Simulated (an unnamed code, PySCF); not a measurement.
Gas-phase reaction in SMILES: COC=O [methyl formate] → CC(=O)O
Geometries: B3LYP-D3(BJ)/def2-TZVP minima from the unnamed code, one conformer each, not searched for the lowest.

Wanted: isomerisation energy (enthalpy at 298 K, with B3LYP-D3(BJ) rigid-rotor harmonic-oscillator terms from PySCF), in kcal/mol. Correlated levels leave the core frozen unless marked. No spin-orbit coupling. No relativistic terms. CBS(X,Y): correlation extrapolated as X^-3; Hartree-Fock from the larger set. [CCSD(T)-MP2]/basis is that difference in the basis named.

From measured enthalpies of formation at 298 K: -17.9 kcal/mol (COC=O -85.5, ATcT 1.112; CC(=O)O -103.4, G2/97 table). It holds spin-orbit effects, and any other conformers, which the calculations lack, and core correlation, which the frozen-core levels lack. This is an older compilation, not checked against later work.

```
level                                                                 program  isomerisation energy (kcal/mol)  error against measurement
-------------------------------------------------------------  --------------  -------------------------------  -------------------------
BLYP-D3(BJ)/def2-TZVPD                                        unnamed + dftd3                            -14.9                        3.0
PBE0-D4/def2-TZVPD                                            unnamed + dftd4                            -17.5                        0.4
PBE0/def2-QZVPP                                                       unnamed                            -17.9                        0.0
BHLYP/def2-TZVPD                                                      unnamed                            -16.4                        1.5
TPSSh-D3(BJ)/def2-TZVPD                                         PySCF + dftd3                            -13.7                        4.2
LC-wPBE-D3(BJ)/def2-TZVPD                                     unnamed + dftd3                            -17.8                        0.1
LC-wPBE/def2-TZVPD                                                    unnamed                            -17.8                        0.1
MP2/aug-cc-pVDZ                                                       unnamed                            -18.2                       -0.3
MP2/aug-cc-pVTZ                                                       unnamed                            -17.5                        0.4
RI-MP2/cc-pVTZ                                                        unnamed                            -17.4                        0.5
SCS-MP2/STO-3G                                                        unnamed                             -4.5                       13.4
CCSD/6-31G*                                                           unnamed                            -14.0                        3.9
CCSD(T)/6-31G                                                         unnamed                            -16.4                        1.5
RI-MP2/CBS(aug-cc-pVTZ,aug-cc-pVQZ)+[CCSD(T)-MP2]/aug-cc-pVDZ         unnamed                            -16.9                        1.0
RI-MP2/CBS(aug-cc-pVTZ,aug-cc-pVQZ)+[CCSD(T)-MP2]/aug-cc-pVTZ         unnamed                            -17.1                        0.8
```
